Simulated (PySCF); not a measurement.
Gas-phase reaction: H₃SiPH₂ → PH + 4 H + Si

Computed with PySCF (xtb for GFN2) and rigid-rotor harmonic-oscillator thermochemistry at 1 bar. † marks an energy on the PBE0/def2-TZVP geometry and frequencies; other levels use their own. CCSD(T) freezes the core. Open shells (unrestricted): PH (multiplicity 3), H (multiplicity 2), Si (multiplicity 3, electronic degeneracy 9); the rest are closed-shell singlets. GFN2 has no spin-polarisation term. Spin-orbit splitting is ignored; it lowers the true energy and changes the entropy of Si. CCSD(T) isn't extrapolated to the basis-set limit; its ΔH°(298 K) is 1415.8 kJ in def2-SVP and 1494.4 kJ in def2-TZVPP. The harmonic model lacks anharmonicity and excited electronic states, which grow with temperature; levels with a mode under 35 cm⁻¹ are left out. Internal rotation in H₃SiPH₂ is treated as a harmonic vibration of one conformer, which makes the entropy rough.

```json
[
 {"level": "BLYP/def2-TZVP†", "ΔE electronic, kJ": "1557", "ΔH°(298 K), kJ": "1486", "ΔS°(298 K), J/K": "544", "ΔG°(1000 K), kJ": "920"},
 {"level": "CCSD(T)/def2-TZVPP†", "ΔE electronic, kJ": "1565", "ΔH°(298 K), kJ": "1494", "ΔS°(298 K), J/K": "544", "ΔG°(1000 K), kJ": "929"},
 {"level": "GFN2-xTB", "ΔE electronic, kJ": "1892", "ΔH°(298 K), kJ": "1824", "ΔS°(298 K), J/K": "540", "ΔG°(1000 K), kJ": "1264"},
 {"level": "M06-2X/def2-TZVP†", "ΔE electronic, kJ": "1587", "ΔH°(298 K), kJ": "1516", "ΔS°(298 K), J/K": "544", "ΔG°(1000 K), kJ": "951"},
 {"level": "PBE0/def2-SVP†", "ΔE electronic, kJ": "1552", "ΔH°(298 K), kJ": "1481", "ΔS°(298 K), J/K": "544", "ΔG°(1000 K), kJ": "916"},
 {"level": "r2SCAN/def2-TZVP†", "ΔE electronic, kJ": "1588", "ΔH°(298 K), kJ": "1518", "ΔS°(298 K), J/K": "544", "ΔG°(1000 K), kJ": "952"},
 {"level": "ωB97X-V/def2-TZVP†", "ΔE electronic, kJ": "1622", "ΔH°(298 K), kJ": "1552", "ΔS°(298 K), J/K": "544", "ΔG°(1000 K), kJ": "986"}
]
```
ΔH° is lowest at PBE0/def2-SVP† and highest at GFN2-xTB. No reference value is set beside these.
